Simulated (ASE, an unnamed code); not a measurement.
# Building Sr5P3BrO12 (P6_3/m) (84 atoms)

The cell is an input for a DFT calculation. Recipe: Sr5P3BrO12, space group P6_3/m, measured structure (Crystallography Open Database), 1 x 1 x 2 conventional cells; every coordinate displaced by a Gaussian of 0.06 Å.

A script for it:

build.py (ASE 3.29.0):

```python
from ase.spacegroup import crystal

u = crystal(['Sr', 'Sr', 'P', 'Br', 'O', 'O', 'O'], [[0.33333, 0.66667, 0.00163], [0.2555, 0.99122, 0.25], [0.4087, 0.3726, 0.25], [0, 0, 0], [0.3433, 0.484, 0.25], [0.5882, 0.4648, 0.25], [0.3581, 0.2693, 0.0777]],
            spacegroup=176, setting=1, cellpar=[9.972, 9.972, 7.214, 90, 90, 120])
atoms = u.repeat([1, 1, 2])
atoms.rattle(0.06, seed=70367)
atoms.wrap()
atoms.write('structure.xyz')
print(atoms.get_chemical_formula(), len(atoms), 'atoms; cell', atoms.cell.cellpar().round(3))
```

```console
$ python build.py
Br4O48P12Sr20 84 atoms; cell [  9.972   9.972  14.428  90.     90.    120.   ]
```

The cell holds 84 atoms: 20 Sr, 12 P, 4 Br and 48 O. Its edges and angles: a = 9.972 Å, b = 9.972 Å, c = 14.428 Å, α = 90.0°, β = 90.0°, γ = 120.0°. It derives from Sr5P3BrO12 (P6_3/m), repeated 1×1×2.

```xyz
84
Lattice="9.9720 0.0000 0.0000 -4.9860 8.6360 0.0000 0.0000 0.0000 14.4280" Properties=species:S:1:pos:R:3 pbc="T T T"
Sr   -0.0582    5.7125   14.4013
Sr    5.0029    2.9855    3.6255
Sr    4.8947    2.7817    7.1606
Sr    0.0818    5.7080    3.5986
Sr   -2.4525    8.5432    1.8393
Sr   -1.2817    2.2826    1.8110
Sr    3.6110    6.4429    1.7648
Sr    7.2226    0.1187    5.3095
Sr    6.3083    6.2514    5.3470
Sr    1.3241    2.2556    5.3863
P     2.2266    3.1437    1.7433
P     6.0775    0.2817    1.8391
P     6.7204    5.1563    1.8414
P     2.7853    5.3849    5.4637
P    -1.1144    8.3992    5.4588
P    -1.6545    3.5249    5.4095
Br    4.9138    8.5680   14.3960
Br    5.0332    8.5302    3.6597
O     0.9393    4.2412    1.8106
O     0.8101    7.4361    1.7001
O    -1.8662    5.5891    1.6817
O     3.9993    4.5236    5.4454
O     4.1061    1.2071    5.4818
O     6.8862    2.9870    5.4714
O     3.6107    4.0492    1.7950
O     4.8120    1.1153    1.8237
O     6.7268    3.5398    1.7609
O     1.4419    4.6496    5.4581
O     0.3246    7.7329    5.4042
O    -1.7055    4.9648    5.3824
O     2.2906    2.3362    0.5621
O     6.8300    0.7918    0.4776
O     5.9164    5.4858    0.5359
O     2.7813    6.2679    4.1606
O    -1.8915    7.7920    4.0722
O    -0.8480    3.1914    4.1778
O     2.6559    6.2881    6.7298
O    -1.8649    7.8486    6.6369
O    -0.8508    3.0275    6.7217
O     2.2431    2.3737    2.9968
O     6.8651    0.6975    2.9986
O     5.8824    5.5761    3.0277
Sr    0.0455    5.7627    7.3218
Sr    4.9842    2.9176   10.7529
Sr    5.0555    2.9212    0.0401
Sr   -0.0405    5.7708   10.8503
Sr    2.5068    0.0103    9.0671
Sr   -1.2068    2.2719    8.8683
Sr    3.6664    6.4621    9.0241
Sr    7.3683    0.1703   12.6401
Sr    6.1465    6.2903   12.5766
Sr    1.3975    2.2167   12.7567
P     2.2039    3.1836    8.8774
P     6.1294    0.1536    9.0276
P     6.6421    5.2168    9.0432
P     2.8149    5.3795   12.6813
P    -1.0462    8.2236   12.6105
P    -1.6432    3.4912   12.6837
Br    4.8747    8.6280    7.2967
Br   -4.9340    8.5598   10.7705
O     1.0389    4.1300    9.0524
O     0.8282    7.4529    9.0185
O    -1.8730    5.6391    9.0283
O     3.9232    4.4862   12.6480
O     3.9733    1.1073   12.6702
O     6.8660    2.9605   12.5759
O     3.5481    3.9870    8.9787
O     4.7819    1.1260    9.1738
O     6.6516    3.5927    9.0997
O     1.4442    4.5276   12.5521
O     0.2416    7.5487   12.5192
O    -1.8184    4.9996   12.6707
O     2.1146    2.3030    7.7203
O     6.9447    0.9550    7.7686
O     5.8551    5.5796    7.7686
O     2.7191    6.3308   11.4964
O    -1.9083    7.8554   11.3828
O    -0.8157    3.0767   11.2391
O     2.7648    6.2209   13.8494
O    -1.7537    7.7894   14.0001
O    -0.8930    3.0352   13.8953
O     2.2092    2.3446   10.3801
O     6.9829    0.7520   10.2699
O     5.8521    5.6102   10.3320
```

Bonds by pair of elements; cutoffs follow the first minimum of g(r), held within bounds set by covalent radii, and pairs that aren't listed don't count as bonded:

| pair A-B | cutoff (Å) | bonds | mean length (Å) | spread (Å) | shortest (Å) | B about A | A about B |
| --- | --- | --- | --- | --- | --- | --- | --- |
| O-Sr | 3.23 | 144 | 2.66 | 0.18 | 2.17 | 3 | 7.2 |
| O-P | 2.11 | 48 | 1.55 | 0.084 | 1.37 | 1 | 4 |
| Sr-Br | 3.73 | 24 | 3.17 | 0.109 | 2.98 | 1.2 | 6 |

How many atoms have how many bonded neighbours:

| element | mean | 4 | 6 | 8 | 9 |
| --- | --- | --- | --- | --- | --- |
| Br | 6 | 0 | 4 | 0 | 0 |
| O | 4 | 48 | 0 | 0 | 0 |
| P | 4 | 12 | 0 | 0 | 0 |
| Sr | 8.4 | 0 | 0 | 12 | 8 |

Wall times in the study that this comes from, which may hold more runs than are used here (Sr5P3BrO12, 84 atoms), on shared hosts:

| program | run | level | k-mesh | cutoff | hardware | runs | wall time |
| --- | --- | --- | --- | --- | --- | --- | --- |
| ASE | building the cell | – | – | – | 1 thread of Intel Xeon at 2.80GHz (Skylake/Cascade Lake) | 1 | 0.95 s |
| unnamed code | SCF and DOS | PBE | 1×1×1 | 420 eV | 4 threads of Arm Neoverse V2 | 2 | 18 to 20 s each |
| unnamed code | relaxation of atoms | PBE | 1×1×1 | 420 eV | 4 threads of Arm Neoverse V2 | 1 | 43 s |
| unnamed code | SCF and DOS (altered settings) | PBE, spin-polarised | 1×1×1 | 200 eV | 4 threads of Arm Neoverse V2 | 1 | 11 s |

[Logs are printed without paths, hosts, clocks, repeated set-up lines and the standing remarks that a program may print on its own settings, such as how far it seeks lower states.]

[Hosts, paths, dates, database ids (printed as entryN), source tags and the programs' standing remarks are cut or masked in the printed files.]
